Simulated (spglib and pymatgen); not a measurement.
Space group P-1 (No. 2); a = 5.764 Å, b = 5.800 Å, c = 8.162 Å, α = 82.84°, β = 70.45°, γ = 89.82°

```tsv
atom	site	symmetry	x	y	z
Ca	2i	1	0.2224	0.4946	0.7642
Cu	1a	-1	0.0000	0.0000	0.0000
B	2i	1	0.2457	0.2866	0.4089
H	2i	1	0.4712	0.0018	0.3876
H	2i	1	0.0412	0.0521	0.6288
H	2i	1	0.4346	0.0688	0.9050
H	2i	1	0.2010	0.2279	0.1771
H	2i	1	0.2933	0.7075	0.0426
H	2i	1	0.1937	0.6362	0.3809
O	2i	1	0.4823	0.1689	0.3527
O	2i	1	0.0922	0.2443	0.2993
O	2i	1	0.0940	0.2194	0.5963
O	2i	1	0.3094	0.1766	0.9581
O	2i	1	0.1405	0.6955	0.0166
O	2i	1	0.3277	0.5332	0.3898
```

Q: Compute the powder pattern for Fe Kα radiation (λ = 1.93735 Å).

A: Simulated powder pattern, Fe Kα, λ = 1.93735 Å (kinematic, ideal powder, no thermal factors, no anomalous dispersion; the 30 strongest lines at most, above 1 %, up to 2θ = 90°):

| 2θ (°) | I/Imax (%) | hkl |
|---|---|---|
| 14.60 | 23 | (001) |
| 20.56 | 72 | (100) |
| 20.84 | 100 | (101) |
| 22.75 | 13 | (011) |
| 25.88 | 48 | (0 -1 1) |
| 27.82 | 37 | (1 -1 0) |
| 29.74 | 47 | (102) |
| 33.22 | 82 | (012) |
| 33.61 | 14 | (-1 1 1) |
| 36.82 | 26 | (1 1 -1) |
| 37.66 | 16 | (0 -1 2) |
| 43.95 | 31 | (121) |
| 44.81 | 36 | (003) |
| 44.81 | 50 | (113) |
| 45.71 | 38 | (2 -1 0) |
| 45.98 | 29 | (1 -2 1) |
| 46.65 | 23 | (013) |
| 47.28 | 27 | (210) |
| 48.56 | 22 | (1 1 -2) |
| 49.31 | 17 | (1 -1 3) |
| 52.68 | 19 | (1 -2 2) |
| 54.98 | 19 | (2 1 -1)+(-1 2 2) |
| 56.35 | 11 | (-1 0 3) |
| 56.67 | 11 | (221) |
| 57.03 | 16 | (2 -2 1) |
| 57.57 | 16 | (222) |
| 60.92 | 12 | (2 -2 2) |
| 64.82 | 24 | (311) |
| 65.73 | 25 | (-1 3 1)+(303) |
| 66.15 | 14 | (-1 2 3) |

Coordinates from mp-752783 of the Materials Project (computed, not measured). By spglib and pymatgen, symprec 0.01 Å.
